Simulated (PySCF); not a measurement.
Si(Cl)2(Br)(Me) (CH3BrCl2Si), SMILES C[Si](Cl)(Cl)Br. Heavy atoms are numbered as in [CH3:1][Si:2]([Cl:3])([Cl:4])[Br:5]. Hydrogens are named by the atom that carries them.

Coordinates come from a TPSSh-D3(BJ)/def2-SVP optimisation.

These are PySCF with PBE/def2-TZVP values and carry that method's errors.

Atomic charges (e), one atom of each kind:

| atom | Mulliken | IAO |
|---|---|---|
| C1 (CH3) | -0.44 | -0.75 |
| Si2 | 0.53 | 0.99 |
| Cl3 | -0.19 | -0.28 |
| Br5 | -0.17 | -0.22 |
| H on C1 | 0.15 | 0.18 |

Computed Mayer and Wiberg (Löwdin basis) orders of the bonds:
| bond | Mayer | Wiberg |
|---|---|---|
| C1–Si2 | 1.03 | 1.25 |
| Si2–Cl3 | 1.20 | 1.83 |
| Si2–Cl4 | 1.20 | 1.83 |
| Si2–Br5 | 1.18 | 1.78 |
